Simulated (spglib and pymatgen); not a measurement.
This cell was written in a non-standard basis with a shifted origin.

```
CELL_PARAMETERS angstrom
     -3.65293     7.70502     1.33695
    -11.46839     4.85670    -0.96615
      1.37822     4.44734     5.99646
ATOMIC_POSITIONS crystal
  O  0.20290 0.39583 0.03677
  O  0.54638 0.40504 0.72361
  O  0.95334 0.02468 0.45247
  O  0.16337 0.75773 0.11583
  O  0.43404 0.09856 0.03171
  O  0.22401 0.36551 0.36835
  O  0.68672 0.53165 0.52635
  O  0.18448 0.72741 0.44741
  O  0.70066 0.59159 0.95783
  O  0.38643 0.33891 0.58629
  O  0.84100 0.71820 0.76057
  O  0.00095 0.78433 0.89789
  Si 0.52095 0.29136 0.70045
  Si 0.13781 0.34724 0.24097
  Si 0.35107 0.61862 0.81445
  Si 0.24957 0.77600 0.24321
  Si 0.86643 0.83188 0.78373
  Si 0.03631 0.50462 0.66973
```

Problem. Reduce this cell to its standard setting and name the space group.

Solution. Trigonal, point group -3, Pearson symbol hR18; the primitive cell holds 18 atoms. Sites, in one of the equivalent choices of origin:

Space group R-3, hexagonal axes (No. 148); a = b = 12.492 Å, c = 7.113 Å, α = β = 90.00°, γ = 120.00°

| atom | site | symmetry | x | y | z |
|---|---|---|---|---|---|
| Si | 18f | 1 | 0.2326 | 0.2520 | 0.0376 |
| O | 18f | 1 | 0.3730 | 0.0601 | 0.0901 |
| O | 18f | 1 | 0.0943 | 0.2281 | 0.0623 |

The structure is the DFT-relaxed one (GGA, GGA+U or r2SCAN) of Materials Project entry mp-559550. Worked out with spglib and pymatgen to 0.01 Å.
